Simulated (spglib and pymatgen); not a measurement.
```
BaHoFe4O7
1.0
   -3.16974     3.16974     4.65761
    3.16974    -3.16974     4.65761
    3.16974     3.16974    -4.65761
Ba Ho Fe O
1 1 4 7
Direct
  0.25000   0.75000   0.50000
  0.00000   0.00000   0.00000
  0.62034   0.40813   0.26855
  0.59187   0.86042   0.21221
  0.13958   0.35179   0.73145
  0.64821   0.37966   0.78779
  0.22245   0.72616   0.90177
  0.27384   0.17561   0.49629
  0.82439   0.32068   0.09823
  0.67932   0.77755   0.50371
  0.75539   0.75539   0.00000
  0.24461   0.24461   0.00000
  0.75000   0.25000   0.50000
```

### Question
Give the reciprocal lattice vectors (with 2π) and the volume of the Brillouin zone.

### Answer
rows in 1/Å:
```
0.0000  0.9911  0.6745
0.9911  0.0000  0.6745
0.9911  0.9911  0.0000
```

Zone volume 1.325 Å⁻³.

### Question
Reduce the Γ-centred 10×10×10 Monkhorst–Pack mesh by symmetry and time reversal: how many points are left?

### Answer
144 of 1000.

Coordinates from mp-1104176 of the Materials Project (computed, not measured). By spglib and pymatgen, symprec 0.01 Å.
